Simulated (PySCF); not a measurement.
Input for PySCF: R-HF/3-21G on C2H6GeO (SMILES C=[CH][GeH2][OH]), a point of a torsion scan.

```python
from pyscf import gto, scf, dft, mp
from pyscf.data.elements import chemcore

mol = gto.M(
    atom='''
    C     1.75187388   -0.33899003   -0.04613393
    C     0.73411927    0.39300649   -0.46842716
    Ge   -1.03285019    0.45319587    0.38133594
    O    -0.92545166    0.16648047    2.09606359
    H     1.68436007   -0.95119944    0.84133126
    H     2.70722295   -0.35255756   -0.54982722
    H     0.85585282    0.98859534   -1.36264337
    H    -1.98998507   -0.55857881   -0.21262864
    H    -1.65101419    1.81736080    0.34774252
    H    -0.48190865   -0.62765401    2.38522759
    ''',
    basis='3-21g',
    charge=0, spin=0, verbose=3, max_memory=1800)
mf = scf.RHF(mol)
mf.conv_tol = 1e-8
mf.max_cycle = 100
mf.kernel()
if not mf.converged:
    mf = mf.newton().run(mf.mo_coeff, mf.mo_occ)
```

**Question.** Predict the final total energy.

**Answer.** -2218.5839 hartree.
